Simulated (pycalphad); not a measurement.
Source of the numbers: pycalphad with the COST 507 light-alloy database (1999); pressure 1 atm. The database dates from 1999; later assessments differ in places, in temperatures and in the compounds included. Phase fractions are per mole of atoms.

Compare equilibrium and Scheil-Gulliver solidification of Al-3.54Zn-6.7Sn (at.%).

Both start at the liquidus, 888 K. In full equilibrium the last liquid goes at 479 K (range 409 K), and at 460 K the alloy holds FCC_A1 + BCT_A5. With no diffusion in the solid (Scheil-Gulliver, steps of 2 K) the liquid lasts to an invariant point at 471 K (range 417 K), where the last 0.08 of it freezes; the solid then holds FCC_A1 0.92, BCT_A5 0.07, HCP_ZN 0.02.

```json
[
 {"last step ahead of the change, T (K)": "888", "liquid left there": "1.00", "liquid composition there (at.%)": "3.5 Zn, 6.7 Sn", "solids forming below it": "FCC_A1"},
 {"last step ahead of the change, T (K)": "510", "liquid left there": "0.09", "liquid composition there (at.%)": "21.0 Zn, 76.8 Sn", "solids forming below it": "FCC_A1 + HCP_ZN"},
 {"last step ahead of the change, T (K)": "471", "liquid left there": "0.08", "liquid composition there (at.%)": "13.4 Zn, 85.4 Sn", "solids forming below it": "BCT_A5 + FCC_A1 + HCP_ZN"}
]
```
Solids once formed stay as they are in this model, so peritectic reactions do not proceed; the changes are located to one step.

FCC_A1 is fcc; HCP_ZN is hcp (Zn); BCT_A5 is bct (Sn).
